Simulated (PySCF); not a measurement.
Gas-phase reaction: 3 H₃SiGeH₃ → Ge₃H₈ + 4 H + c-Si₃H₆

Method: PySCF energies plus ideal-gas RRHO corrections (1 bar). † marks an energy on the PBE0/def2-TZVP geometry and frequencies; other levels use their own. CCSD(T) freezes the core. 6-31G* has spherical d functions here. Open shells (unrestricted): H (multiplicity 2); the rest are closed-shell singlets. B3LYP is the form with VWN-RPA correlation. Ge: all electrons, no relativistic terms. c-Si₃H₆: computed as isolated molecules; such fragments, hydroxides, amides, oligomers or adducts are transient or little studied in the gas. CCSD(T) isn't extrapolated to the basis-set limit.

| level | ΔH°(298 K), kJ |
|---|---|
| B3LYP/6-31G* | 1027 |
| BLYP/def2-TZVP† | 1010 |
| CCSD(T)/def2-SVP† | … |
| HF/def2-TZVP† | 859 |
| PBE/def2-SVP | 947 |
| PBE0/def2-QZVP† | … |
| PBE0/def2-SVP† | 957 |
| PBE0/def2-TZVP | … |
| LDA/def2-TZVP† | … |

### Question
Complete the blanks.

### Answer

- CCSD(T)/def2-SVP†, ΔH°(298 K), kJ: 981
- PBE0/def2-QZVP†, ΔH°(298 K), kJ: 963
- PBE0/def2-TZVP, ΔH°(298 K), kJ: 960
- LDA/def2-TZVP†, ΔH°(298 K), kJ: 1028
